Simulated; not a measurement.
Input and output of a self-consistent single point for CsMgCl₃ (P6_3/mmc, 10 atoms in the cell) (unnamed code).

Computed with BLYP, default PAW files made with PBE (plane waves; the unnamed code).

```
CELL_PARAMETERS angstrom
      7.46012     0.00000     0.00000
     -3.73006     6.46065     0.00000
      0.00000     0.00000     6.37357
ATOMIC_POSITIONS crystal
  Cs 0.33333 0.66667 0.75000
  Cs 0.66667 0.33333 0.25000
  Mg 0.00000 0.00000 0.00000
  Mg 0.00000 0.00000 0.50000
  Cl 0.14620 0.29240 0.25000
  Cl 0.70760 0.85380 0.25000
  Cl 0.14620 0.85380 0.25000
  Cl 0.85380 0.70760 0.75000
  Cl 0.29240 0.14620 0.75000
  Cl 0.85380 0.14620 0.75000
```

Reference input (self-consistent single point, DFT, r2SCAN, plane waves, default PAW files made with PBE): kpoints.mp_grid.grid = 3 3 3; hamiltonian.xc = r2scan; hamiltonian.pseudopotentials = {kind: paw} (the program's default PAW files); scf.occupations.method = fermi_dirac; scf.occupations.width = 0.05 eV. This run's input differs from it in these lines:

Input for the unnamed code:
```diff
@@ -20,3 +20,3 @@
 hamiltonian:
-  xc: r2scan
+  xc: blyp
   pseudopotentials: { kind: paw }
```

Output, abridged:

```
SCF iter   1: F=—  HF=-21760.224551 eV  |F-HF|=—  |Δ(HF+E_count)|=         —  Δρ=4.38e-3  dr2=6.71e-2  ethr=1.77e-3  ⟨swp⟩=11.0  Hψ=1467  notcnv=0
all-band conjugate gradients solve this SCF's bands
preconditioner: auto → Resta (q_TF=auto, 2.180 Å⁻¹)
SCF iter   2: F=—  HF=-21760.200658 eV  |F-HF|=—  |Δ(HF+E_count)|=   2.39e-2  Δρ=1.46e-3  dr2=5.36e-3  ethr=8.39e-5  ⟨swp⟩=2.2  Hψ=545  notcnv=0  defer=13
SCF iter   3: F=—  HF=-21760.199175 eV  |F-HF|=—  |Δ(HF+E_count)|=   1.48e-3  Δρ=4.06e-4  dr2=4.94e-4  ethr=6.70e-6  ⟨swp⟩=2.0  Hψ=459  notcnv=0  defer=13
SCF iter   4: F=—  HF=-21760.199133 eV  |F-HF|=—  |Δ(HF+E_count)|=   4.15e-5  Δρ=6.80e-5  dr2=1.77e-5  ethr=6.18e-7  ⟨swp⟩=2.0  Hψ=401  notcnv=0  defer=13
SCF iter   5: F=—  HF=-21760.199050 eV  |F-HF|=—  |Δ(HF+E_count)|=   8.32e-5  Δρ=2.14e-5  dr2=1.56e-6  ethr=2.22e-8  ⟨swp⟩=2.2  Hψ=441  notcnv=0  defer=13
SCF iter   6: F=-21760.199051 eV  HF=-21760.199051 eV  |F-HF|=1.96e-10  |Δ(HF+E_count)|=   5.11e-7  Δρ=3.37e-6  dr2=4.88e-8  ethr=1.25e-10  ⟨swp⟩=12.0  Hψ=1565  notcnv=0
SCF 1 converged in 6 iterations: F = -21760.199051 eV  dr2 = 4.88e-8
Free energy (F): -21760.199051 eV
Internal energy: -21760.199051 eV  (E = F + TS)
E sigma→0 (E₀):  -21760.199051 eV
Fermi energy:    4.594138 eV
--- Forces (eV/Å), atoms counted from 1 ---
  atom   1  Cs    -0.00000000     0.00000000     0.00000000
  atom   2  Cs     0.00000000    -0.00000000     0.00000000
  atom   3  Mg     0.00000000     0.00000000    -0.00000000
  atom   4  Mg    -0.00000000     0.00000000     0.00000000
  atom   5  Cl     0.00000000     0.76770550     0.00000000
  atom   6  Cl    -0.66485247    -0.38385275     0.00000000
  atom   7  Cl     0.66485247    -0.38385275     0.00000000
  atom   8  Cl     0.00000000    -0.76770550     0.00000000
  atom   9  Cl     0.66485247     0.38385275     0.00000000
  atom  10  Cl    -0.66485247     0.38385275     0.00000000
--- Stress (GPa, compression-positive) ---
        2.729005      -0.000000       0.000000
       -0.000000       2.729005       0.000000
        0.000000       0.000000       1.482630
  P = ⅓ Tr σ = 2.3135 GPa (23.135 kbar)
  The stress holds the Pulay correction. Without it, at fixed plane waves, as pw.x and ABINIT print it: P = 2.3111 GPa
```

The run converged in 6 iterations. Against the reference run the pressure goes from 0.28 to 2.31 GPa, the largest force goes from 0.596 to 0.768 eV/Å and the gap on the mesh goes from 5.827 to 5.080 eV. The full log also holds: “WARN basis.ecutwfc = 420 eV, the default”.

The starting cell was generated: these elements placed on a structure prototype, without a prior relaxation; it need not be a known phase or ordering of this composition. The unnamed code's pressure includes its estimate of the finite-basis (Pulay) stress.
